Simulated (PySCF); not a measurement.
Gas-phase reaction: 5 GeF2 + 2 BrF = GeBr2 + 4 GeF3

Computed with PySCF (xtb for GFN2) and rigid-rotor harmonic-oscillator thermochemistry at 1 bar. † marks an energy on the PBE0/def2-TZVP geometry and frequencies; other levels use their own. CCSD(T) freezes the core. 6-31G* has spherical d functions here. Open shells (unrestricted): GeF3 (multiplicity 2); the rest are closed-shell singlets. GFN2 has no spin-polarisation term. Br, Ge: all electrons, no relativistic terms. GeF3: computed as isolated molecules; such fragments, hydroxides, amides, oligomers or adducts are transient or little studied in the gas. CCSD(T) isn't extrapolated to the basis-set limit.

| level | ΔH°(298 K), kJ |
|---|---|
| BLYP/def2-TZVP† | ? |
| CCSD(T)/def2-TZVPP† | -352 |
| GFN2-xTB | ? |
| HF/6-31G* | -494 |
| HF/def2-TZVP† | -516 |
| PBE/def2-TZVP† | -275 |
| ωB97M-V/def2-TZVP† | ? |
| ωB97X-V/def2-TZVP† | ? |

**Question.** What belongs in the gaps?

**Answer.** 
- BLYP/def2-TZVP†, ΔH°(298 K), kJ: -178
- GFN2-xTB, ΔH°(298 K), kJ: 225
- ωB97M-V/def2-TZVP†, ΔH°(298 K), kJ: -277
- ωB97X-V/def2-TZVP†, ΔH°(298 K), kJ: -306
